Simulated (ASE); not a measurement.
Total g(r) from a molecular-dynamics run. All values below come from the machine-learned potential CHGNet 0.3.0 (ASE).

(r (Å), g(r)): (1.02, 0.00); (1.14, 0.00); (1.26, 0.00); (1.38, 0.00); (1.50, 0.00); (1.62, 0.00); (1.74, 0.00); (1.86, 0.00); (1.98, 0.75); (2.10, 6.08); (2.22, 0.89); (2.34, 0.01); (2.46, 0.00); (2.58, 0.29); (2.70, 0.54); (2.82, 0.96); (2.94, 2.24); (3.06, 1.59); (3.18, 1.01); (3.30, 0.93); (3.42, 0.42); (3.54, 0.67); (3.66, 1.06); (3.78, 2.04); (3.90, 1.25); (4.02, 0.26); (4.14, 0.70); (4.26, 1.21); (4.38, 0.96); (4.50, 0.38); (4.62, 0.37); (4.74, 1.31)

Problem. Which system gave this curve?
(A) BN (hexagonal, layered), crystal, 295 K
(B) HfN (rock salt; ideal stoichiometry), crystal, 306 K
(C) SnO2 (P4_2/mnm), crystal, 304 K
(D) BP (zinc blende), crystal, 1665 K (so hot that an open crystal may lose its volatile element)

Solution. C, SnO2 (P4_2/mnm), crystal, 304 K
